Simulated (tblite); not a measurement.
C$_{2}$H$_{6}$Al$_{2}$Br$_{4}$, singlet, at a GFN2-xTB geometry (such geometries of metal compounds can be far from the true shape); GFN1-xTB run with tblite.

Here is a job for tblite.
```
$ tblite run mol.xyz --method gfn1 --charge 0 --spin 0 --spin-polarized --json tblite.json --no-restart

# file mol.xyz
14

Al     1.27850792    -0.00224557    -0.01750719
Al    -1.28033339     0.00212614     0.07109735
C     -0.00008614     1.78419474    -0.02789524
H      0.87773782     2.28582649     0.42987077
H     -0.84316632     2.28607230     0.49095091
H     -0.03672415     2.16024312    -1.06329595
Br     2.47852280    -0.00103368     1.88352487
Br     2.24117416    -0.00206595    -2.04753026
C     -0.00806827    -1.78449920    -0.02022255
H     -0.88134148    -2.27802644     0.45638156
H      0.84042590    -2.28972051     0.48478620
H      0.00118816    -2.16567511    -1.05435175
Br    -2.34405030     0.00780940     2.05132610
Br    -2.37237413    -0.00457666    -1.89167234
```

### Question
Write the output that tblite gives for this input, abridged.

### Answer

```
xTB calculator
 | screened Coulomb repulsion
 | Coulomb electrostatics
 |  * isotropic Klopman-Ohno-Mataga-Nishimoto electrostatics
 |  * onsite third-order electrostatics
 | DFT-D3(BJ) dispersion correction
 | Interactions (1)
 | [1] spin polarization

halogen bonding energy    0.0000000000000E+00 Eh
repulsion energy          1.5892143884822E-01 Eh
dispersion energy        -1.0523575324454E-02 Eh
interaction energy        0.0000000000000E+00 Eh
number of electrons       4.8000000000000E+01 e
integral cutoff           4.0000000000000E+01 bohr

------------------------------------------------------------
  cycle        total energy    energy error   density error
------------------------------------------------------------
      1     -25.74846166539  -2.5896860E+01   3.5401619E-01
      2     -25.80086898145  -5.2407316E-02   1.9928202E-01
      3     -25.78846014249   1.2408839E-02   6.3072263E-02
      4     -25.80647303511  -1.8012893E-02   7.6469166E-03
      5     -25.80684029525  -3.6726014E-04   1.4211846E-03
      6     -25.80685599393  -1.5698680E-05   6.3242557E-04
      7     -25.80685924532  -3.2513883E-06   3.5095874E-05
      8     -25.80685925845  -1.3132510E-08   2.2768454E-05
      9     -25.80685926200  -3.5541596E-09   4.2570945E-06
------------------------------------------------------------

electronic energy        -2.5955257125527E+01 Eh
total energy             -2.5806859262003E+01 Eh

Post processing:
 | Mayer-Wiberg bond orders

[Info] JSON dump of results written to 'tblite.json'
```
